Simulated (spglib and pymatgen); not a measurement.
Simulated powder pattern, Fe Kα, λ = 1.93735 Å (kinematic, ideal powder, no thermal factors, no anomalous dispersion; the 14 strongest lines at most, above 1 %, up to 2θ = 90°):

| 2θ (°) | I/Imax (%) |
|---|---|
| 34.33 | 43 |
| 37.19 | 34 |
| 39.80 | 13 |
| 42.38 | 29 |
| 47.11 | 38 |
| 49.31 | 100 |
| 49.36 | 76 |
| 55.64 | 13 |
| 67.01 | 11 |
| 72.34 | 14 |
| 77.46 | 9.1 |
| 77.51 | 9.5 |
| 85.82 | 9.3 |
| 87.63 | 15 |

### Question
Which structure gives this pattern?
A) Cu6Sn5, C2/c (No. 15), a = 10.9580 Å, b = 7.2986 Å, c = 9.8370 Å, α = γ = 90.00°, β = 98.76°
B) TiBr4, P2₁/c (No. 14), a = 10.4442 Å, b = 7.0065 Å, c = 10.4711 Å, α = γ = 90.00°, β = 101.77°
C) TiO2, Pbca (No. 61), a = 5.1491 Å, b = 9.1942 Å, c = 5.4591 Å, α = β = γ = 90.00°
D) Ti6Sn5, P6₃/mmc (No. 194), a = b = 9.2805 Å, c = 5.6912 Å, α = β = 90.00°, γ = 120.00°

### Answer
D, Ti6Sn5, P6₃/mmc (No. 194), a = b = 9.2805 Å, c = 5.6912 Å, α = β = 90.00°, γ = 120.00°

Other candidates: Cu6Sn5, DFT-relaxed, Materials Project mp-1233; TiBr4, DFT-relaxed, Materials Project mp-27634; TiO2, DFT-relaxed, Materials Project mp-1840.

Structure: Materials Project mp-20382, relaxed with DFT. Analysis: spglib and pymatgen, 0.01 Å.
